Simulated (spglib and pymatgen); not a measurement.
```
CELL_PARAMETERS angstrom
      4.23272     2.44376     4.23091
     -4.23272     2.44376     4.23091
      0.00000    -4.88752     4.23091
ATOMIC_POSITIONS crystal
  Ce 0.65245 0.65245 0.65245
  Ce 0.34755 0.34755 0.34755
  Ga 0.89723 0.89723 0.89723
  Ga 0.10277 0.10277 0.10277
  Fe 0.00000 0.00000 0.50000
  Fe 0.50000 0.00000 0.00000
  Fe 0.00000 0.50000 0.00000
  Fe 0.29843 0.70157 0.00000
  Fe 0.70157 0.29843 0.00000
  Fe 0.00000 0.29843 0.70157
  Fe 0.00000 0.70157 0.29843
  Fe 0.70157 0.00000 0.29843
  Fe 0.29843 0.00000 0.70157
  Fe 0.34224 0.34224 0.84169
  Fe 0.65776 0.65776 0.15831
  Fe 0.84169 0.34224 0.34224
  Fe 0.15831 0.65776 0.65776
  Fe 0.34224 0.84169 0.34224
  Fe 0.65776 0.15831 0.65776
```

Q: Write the same structure as an XYZ file.

A: 
```xyz
19
Lattice="4.2327 2.4438 4.2309 -4.2327 2.4438 4.2309 0.0000 -4.8875 4.2309" Properties=species:S:1:pos:R:3 pbc="T T T"
Ce     0.0000     0.0000     8.2814
Ce     0.0000     0.0000     4.4114
Ga     0.0000     0.0000    11.3883
Ga     0.0000     0.0000     1.3044
Fe     0.0000     2.4438    10.5773
Fe     2.1164     1.2219     2.1155
Fe    -2.1164     1.2219     2.1155
Fe    -1.7064     2.4438     4.2309
Fe     1.7064     2.4438     4.2309
Fe     2.9695    -0.2559     8.4618
Fe     1.2632     2.6996     8.4618
Fe    -1.2632     2.6996     8.4618
Fe     1.2632    -2.6996     4.2309
Fe     0.0000    -2.4411     6.4570
Fe     0.0000     2.4411     6.2357
Fe     2.1141     1.2205     6.4570
Fe    -2.1141    -1.2205     6.2357
Fe    -2.1141     1.2205     6.4570
Fe     2.1141    -1.2205     6.2357
```

Coordinates from mp-1182265 of the Materials Project (computed, not measured). Worked out with spglib and pymatgen to 0.01 Å.
